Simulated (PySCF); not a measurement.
Gas-phase reaction: 6 GeH₂Cl₂ ⇌ 4 GeCl₃ + 3 H₂ + Ge₂H₆

Energies from PySCF, thermal terms from the rigid-rotor harmonic-oscillator model, ideal gas at 1 bar. † marks an energy on the PBE0/def2-TZVP geometry and frequencies; other levels use their own. 6-31G* has spherical d functions here. Open shells (unrestricted): GeCl₃ (multiplicity 2); the rest are closed-shell singlets. B3LYP is the form with VWN-RPA correlation. Ge: all electrons, no relativistic terms. GeCl₃: computed as isolated molecules; such fragments, hydroxides, amides, oligomers or adducts are transient or little studied in the gas. The harmonic model lacks anharmonicity and excited electronic states, which grow with temperature; levels with a mode under 35 cm⁻¹ are left out. Internal rotation in Ge₂H₆ is treated as a harmonic vibration of one conformer, which makes the entropy rough.

ΔH° and ΔS° at 298 K: B3LYP/def2-TZVP† 399 kJ, 230 J/K; BLYP/def2-TZVP† 328 kJ, 230 J/K; HF/6-31G* 460 kJ, 223 J/K; M06-2X/def2-TZVP† 428 kJ, 230 J/K; PBE/def2-SVP 386 kJ, 240 J/K; PBE/def2-TZVP† 370 kJ, 230 J/K.

### Question
With the heat capacities included, give log10 K (1 bar) at 500, 800, 1000, 1200, 1400 K from B3LYP/def2-TZVP†, BLYP/def2-TZVP†, HF/6-31G*, M06-2X/def2-TZVP†, PBE/def2-SVP, PBE/def2-TZVP†.

### Answer
```
T (K)  B3LYP/def2-TZVP†  BLYP/def2-TZVP†  HF/6-31G*  M06-2X/def2-TZVP†  PBE/def2-SVP  PBE/def2-TZVP†
-----  ----------------  ---------------  ---------  -----------------  ------------  --------------
500               -29.3            -21.9      -36.0              -32.3         -27.5           -26.3
800               -13.2             -8.5      -17.4              -15.0         -11.8           -11.3
1000               -7.8             -4.1      -11.2               -9.3          -6.6            -6.2
1200               -4.2             -1.1       -7.0               -5.4          -3.1            -2.9
1400               -1.6              1.0       -4.1               -2.7          -0.7            -0.5
```
